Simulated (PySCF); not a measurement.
Gas-phase reaction: 3 BH₂F + 2 O₃ = 3 BF(OH)₂

Computed with PySCF (xtb for GFN2) and rigid-rotor harmonic-oscillator thermochemistry at 1 bar. † marks an energy on the PBE0/def2-TZVP geometry and frequencies; other levels use their own. MP2 and CCSD(T) freeze the core. All species are closed-shell singlets. BH₂F, BF(OH)₂: computed as isolated molecules; such fragments, hydroxides, amides, oligomers or adducts are transient or little studied in the gas. MP2 isn't extrapolated to the basis-set limit; its ΔH°(298 K) is -2525.5 kJ in def2-SVP and -2515.9 kJ in def2-TZVPP. CCSD(T) isn't extrapolated to the basis-set limit; its ΔH°(298 K) is -2507.0 kJ in def2-SVP and -2508.2 kJ in def2-TZVPP. The harmonic model lacks anharmonicity and excited electronic states, which grow with temperature; levels with a mode under 35 cm⁻¹ are left out. Strong static correlation: O₃. Internal rotation in BF(OH)₂ is treated as a harmonic vibration of one conformer, which makes the entropy rough. Warning, large T1 diagnostic: O₃ (CCSD(T)/def2-SVP†).

ΔH° and ΔS° at 298 K: BLYP/def2-TZVP† -2273 kJ, -315 J/K; CCSD(T)/def2-SVP† -2507 kJ, -315 J/K; GFN2-xTB -2152 kJ, -310 J/K; HF/def2-TZVP† -2833 kJ, -315 J/K; MP2/def2-SVP† -2525 kJ, -315 J/K.

With the heat capacities included, give log10 K (1 bar) at 500, 600, 800, 1000, 2000 K from BLYP/def2-TZVP†, CCSD(T)/def2-SVP†, GFN2-xTB, HF/def2-TZVP†, MP2/def2-SVP†.


```csv
T (K),BLYP/def2-TZVP†,CCSD(T)/def2-SVP†,GFN2-xTB,HF/def2-TZVP†,MP2/def2-SVP†
500,221.1,245.5,208.7,279.6,247.5
600,181.6,201.9,171.3,230.3,203.6
800,132.3,147.6,124.7,168.8,148.8
1000,102.8,115.0,96.8,132.0,116.0
2000,44.0,50.1,41.2,58.6,50.6
```
